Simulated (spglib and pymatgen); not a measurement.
## Er₄CdIr in F-43m

```cif
data_Cd16Er64Ir16
_chemical_formula_sum 'Er64 Cd16 Ir16'
_space_group_name_H-M_alt 'F-43m'
_space_group_IT_number 216
_space_group_name_Hall 'F -4 2 3'
_cell_length_a 13.42046
_cell_length_b 13.42046
_cell_length_c 13.42046
_cell_angle_alpha 90.000
_cell_angle_beta 90.000
_cell_angle_gamma 90.000
loop_
_atom_site_label
_atom_site_type_symbol
_atom_site_symmetry_multiplicity
_atom_site_Wyckoff_symbol
_atom_site_fract_x
_atom_site_fract_y
_atom_site_fract_z
_atom_site_occupancy
Er1 Er 16 e 0.09879 0.09879 0.09879 1
Er2 Er 24 g 0.25000 0.25000 0.55948 1
Er3 Er 24 f 0.00000 0.00000 0.31180 1
Cd1 Cd 16 e 0.33066 0.33066 0.33066 1
Ir1 Ir 16 e 0.89132 0.89132 0.89132 1
```

Q: Do the factor-group analysis of the Γ-point phonons.

A: Point group -43m, 24 atoms in the primitive cell, 72 modes. Γ = 5A1 + 5E + 7T1 + 12T2. Acoustic: T2. IR active: 11T2. Raman active: 5A1 + 5E + 11T2. Silent: 7T1. (Labels as in phonopy's character tables, standard setting.)

Structure: Materials Project mp-1212909, relaxed with DFT. By spglib and pymatgen, symprec 0.01 Å.
